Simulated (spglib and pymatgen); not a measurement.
V2SiPb5O12 in Pm

```cif
data_O24Pb10Si2V4
_chemical_formula_sum 'V4 Si2 Pb10 O24'
_space_group_name_H-M_alt 'Pm'
_space_group_IT_number 6
_space_group_name_Hall 'P -2y'
_cell_length_a 10.17016
_cell_length_b 7.46158
_cell_length_c 10.19924
_cell_angle_alpha 90.000
_cell_angle_beta 119.420
_cell_angle_gamma 90.000
loop_
_atom_site_label
_atom_site_type_symbol
_atom_site_symmetry_multiplicity
_atom_site_Wyckoff_symbol
_atom_site_fract_x
_atom_site_fract_y
_atom_site_fract_z
_atom_site_occupancy
V1 V 1 a 0.60490 0.00000 0.98360 1
V2 V 1 b 0.98010 0.50000 0.37480 1
V3 V 1 b 0.62220 0.50000 0.60570 1
V4 V 1 b 0.39440 0.50000 0.01580 1
Si1 Si 1 a 0.01770 0.00000 0.62310 1
Si2 Si 1 a 0.38150 0.00000 0.39990 1
Pb1 Pb 1 a 0.23030 0.00000 0.97310 1
Pb2 Pb 1 a 0.03140 0.00000 0.26710 1
Pb3 Pb 1 a 0.74080 0.00000 0.73860 1
Pb4 Pb 1 b 0.75020 0.50000 0.00260 1
Pb5 Pb 1 b 0.00990 0.50000 0.74740 1
Pb6 Pb 1 b 0.25520 0.50000 0.25690 1
Pb7 Pb 2 c 0.32300 0.24770 0.65560 1
Pb8 Pb 2 c 0.66570 0.23230 0.34300 1
O1 O 2 c 0.08320 0.17640 0.73640 1
O2 O 2 c 0.26720 0.17660 0.35340 1
O3 O 2 c 0.65790 0.18460 0.91720 1
O4 O 2 c 0.91630 0.31700 0.25610 1
O5 O 2 c 0.74040 0.31550 0.65490 1
O6 O 2 c 0.34050 0.31660 0.08180 1
O7 O 1 a 0.83050 0.00000 0.52200 1
O8 O 1 a 0.49010 0.00000 0.32160 1
O9 O 1 a 0.68660 0.00000 0.18010 1
O10 O 1 b 0.17950 0.50000 0.48110 1
O11 O 1 b 0.51580 0.50000 0.69760 1
O12 O 1 b 0.29810 0.50000 0.81710 1
O13 O 1 a 0.10010 0.00000 0.51610 1
O14 O 1 a 0.48780 0.00000 0.58700 1
O15 O 1 a 0.40500 0.00000 0.89420 1
O16 O 1 b 0.89760 0.50000 0.49180 1
O17 O 1 b 0.50830 0.50000 0.40710 1
O18 O 1 b 0.59360 0.50000 0.09870 1
```

Q: Decompose the zone-centre vibrations into irreducible representations and say which are IR or Raman active.

A: Point group m, 40 atoms in the primitive cell, 120 modes. Γ = 72A' + 48A''. Acoustic: 2A' + A''. IR active: 70A' + 47A''. Raman active: 70A' + 47A''. Silent: none. (Labels as in phonopy's character tables, standard setting.)

Q: State what symmetry allows for the dielectric, piezoelectric and elastic tensors.

A: 
```
Item                                                                                                         Value
------------------------  ----------------------------------------------------------------------------------------
Point group                                                                                                      m
Centre of inversion                                                                                             no
Chiral (Sohncke) group                                                                                          no
Spontaneous polarisation                                                                  allowed, components x, z
Dielectric tensor                                                       4 independent; non-zero ε11, ε22, ε33, ε13
Piezoelectric tensor                     10 independent; non-zero d11, d12, d13, d15, d24, d26, d31, d32, d33, d35
Elastic tensor            13 independent; non-zero C11, C12, C13, C15, C22, C23, C25, C33, C35, C44, C46, C55, C66
```

(Cartesian frame: b along y, a along x; Voigt indices.)

The structure is the DFT-relaxed one (GGA, GGA+U or r2SCAN) of Materials Project entry mp-1217159. (spglib and pymatgen; tolerance 0.01 Å.)
